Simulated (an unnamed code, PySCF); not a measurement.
Caution: the restricted solution is unstable towards spin-unrestricted or complex orbitals, so a lower solution exists and this singlet may not be the ground state. This singlet is an excited state, 0.14 eV above the relaxed triplet at the level composite: frozen-core CCSD(T) with HF/cc-pVQZ and the correlation energy extrapolated as X^-3 from cc-pVTZ and cc-pVQZ, plus CCSDT(Q) minus CCSD(T) in cc-pVDZ // PBE0-D3(BJ)/def2-TZVP (unnamed code).

C2H4, SMILES `[CH]C` (excited singlet) (charge 0, multiplicity 1)

Calculation: PySCF with PBE-D3(BJ)/def2-TZVP // PBE0-D3(BJ)/def2-TZVP.

```yaml
HOMO: -4.87 eV
dipole_moment: 0.529 e·Å
HOMO–LUMO gap: 1.75 eV
LUMO: -3.12 eV
total_energy: -2132.81 eV
cost: roughly 7 core-seconds
```

```xyz
6

C      0.9284     0.5295     0.1841
C     -0.3884     0.0726    -0.1482
H      1.6093    -0.3283     0.0094
H     -0.5784    -0.8028    -0.7816
H     -1.1813     0.8209    -0.1943
H     -0.3896    -0.2918     0.9306
```
